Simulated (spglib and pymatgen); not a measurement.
**HoTeClO₃: one structure**

This cell was written in a non-standard basis with a shifted origin.

```
CELL_PARAMETERS angstrom
      0.00000     7.01112     0.00000
      0.00000     7.01112     9.13794
      7.39180     7.01112     9.13794
ATOMIC_POSITIONS crystal
  Cl 0.37358 0.04413 0.35763
  Cl 0.49984 0.41787 0.85763
  Cl 0.37358 0.18107 0.72069
  Cl 0.49984 0.55481 0.22069
  Ho 0.65045 0.92881 0.19608
  Ho 0.22297 0.85629 0.69608
  Ho 0.65045 0.74265 0.88224
  Ho 0.22297 0.67013 0.38224
  O  0.01688 0.72723 0.53123
  O  0.85654 0.38757 0.03123
  O  0.01688 0.21137 0.54709
  O  0.30609 0.71957 0.93369
  O  0.30609 0.00863 0.14463
  O  0.93535 0.59031 0.43369
  O  0.56733 0.87937 0.64463
  O  0.93807 0.71957 0.93369
  O  0.93807 0.00863 0.14463
  O  0.85654 0.87171 0.04709
  O  0.93535 0.87937 0.64463
  O  0.56733 0.59031 0.43369
  Te 0.05594 0.24697 0.97243
  Te 0.81748 0.98543 0.47243
  Te 0.05594 0.61351 0.10589
  Te 0.81748 0.35197 0.60589
```

Question: What is the symmetry of this crystal? Give space group, standard cell and sites.

Answer: Orthorhombic, point group mmm, Pearson symbol oP24; the primitive cell holds 24 atoms. Sites, in one of the equivalent choices of origin:

Space group Pnma (No. 62); a = 7.392 Å, b = 7.011 Å, c = 9.138 Å, α = β = γ = 90.00°

```json
[
 {"atom": "Ho", "site": "4c", "symmetry": ".m.", "x": "0.0931", "y": "0.2500", "z": "0.4637"},
 {"atom": "Te", "site": "4c", "symmetry": ".m.", "x": "0.1833", "y": "0.2500", "z": "0.8692"},
 {"atom": "Cl", "site": "4c", "symmetry": ".m.", "x": "0.4315", "y": "0.2500", "z": "0.3131"},
 {"atom": "O", "site": "4c", "symmetry": ".m.", "x": "0.2421", "y": "0.2500", "z": "0.6698"},
 {"atom": "O", "site": "8d", "symmetry": "1", "x": "0.1445", "y": "0.5660", "z": "0.4354"}
]
```

Structure: Materials Project mp-559805, relaxed with DFT. Worked out with spglib and pymatgen to 0.01 Å.
